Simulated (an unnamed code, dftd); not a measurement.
Reaction: C3H8S (SMILES CCCS) → C2H5 (SMILES [CH2]C, doublet) + CH3S (SMILES [CH2]S, doublet) (the C-C bond breaks)
Each species at its own B3LYP-D3(BJ)/def2-TZVP minimum (unnamed code), one conformer.

Quantity: bond dissociation energy (enthalpy at 298 K, B3LYP-D3(BJ) rigid-rotor harmonic-oscillator terms), in kJ/mol. UHF or UKS for unpaired electrons; spin-orbit terms are left out. CBS(X,Y): correlation extrapolated as X^-3, Hartree-Fock from the larger set. A bracket is a step between two methods taken in the basis named. The functionals are non-relativistic, so their misses hold any scalar relativity. '+ core + X2C': CCSD(T) terms for core correlation (cc-pwCVTZ, 1s frozen past Ne) and scalar relativity (cc-pVTZ-DK).

Compared with CCSD(T)/CBS(cc-pV(T+d)Z,cc-pV(Q+d)Z) + [CCSDT(Q) - CCSD(T)]/cc-pV(D+d)Z + core + X2C (unnamed code): 348.8 kJ/mol.

Rank these levels by how close they come to it, closest first: B3LYP/def2-TZVPD (unnamed code); CAM-B3LYP/def2-TZVPD (unnamed code); r2SCAN-D4/def2-TZVPD (unnamed code + dftd4); r2SCANh-D4/def2-TZVPD (unnamed code + dftd4).

CAM-B3LYP/def2-TZVPD (318.9 kJ/mol, difference -29.9), r2SCANh-D4/def2-TZVPD (307.6 kJ/mol, difference -41.2), r2SCAN-D4/def2-TZVPD (306.9 kJ/mol, difference -41.9), B3LYP/def2-TZVPD (305.8 kJ/mol, difference -43.0)
